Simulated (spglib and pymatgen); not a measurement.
**Cs2PtBr6: one structure**

A powder of Cs$_{2}$PtBr$_{6}$ is cubic.

Simulated powder pattern, Cu Kα, λ = 1.54184 Å (kinematic, ideal powder, no thermal factors, no anomalous dispersion; the 18 strongest lines at most, above 1 %, up to 2θ = 90°):

| 2θ (°) | I/Imax (%) |
|---|---|
| 14.18 | 75 |
| 23.26 | 50 |
| 27.35 | 23 |
| 28.59 | 68 |
| 33.13 | 100 |
| 40.88 | 21 |
| 43.48 | 24 |
| 47.56 | 69 |
| 49.88 | 19 |
| 53.59 | 13 |
| 56.43 | 24 |
| 59.19 | 23 |
| 61.20 | 14 |
| 64.47 | 14 |
| 69.53 | 10 |
| 76.84 | 8.5 |
| 79.22 | 28 |
| 88.59 | 21 |

### Question
Index the lines and give the lattice centring and cell parameters.

### Answer
With 1/d² = (h² + k² + l²)/a², the values of sin²θ stand in the ratios 3 : 8 : 11 : 12 : 16 : 24 : 27 : 32 : 35 : 40 : 44 : 48 : 51 : 56 : 64 : 76 : 80 : 96. Centring F, a = 10.8156 Å, b = 10.8156 Å, c = 10.8156 Å, α = 90.00°, β = 90.00°, γ = 90.00°. Lines: 14.18° (111), 23.26° (220), 27.35° (311), 28.59° (222), 33.13° (400), 40.88° (422), 43.48° (511)+(333), 47.56° (440), 49.88° (531), 53.59° (620), 56.43° (622), 59.19° (444), 61.20° (551)+(711), 64.47° (642), 69.53° (800), 76.84° (662), 79.22° (840), 88.59° (844). The structure behind the pattern has space group Fm-3m (No. 225); the lines alone need not fix it.

Coordinates from mp-30062 of the Materials Project (computed, not measured). By spglib and pymatgen, symprec 0.01 Å.
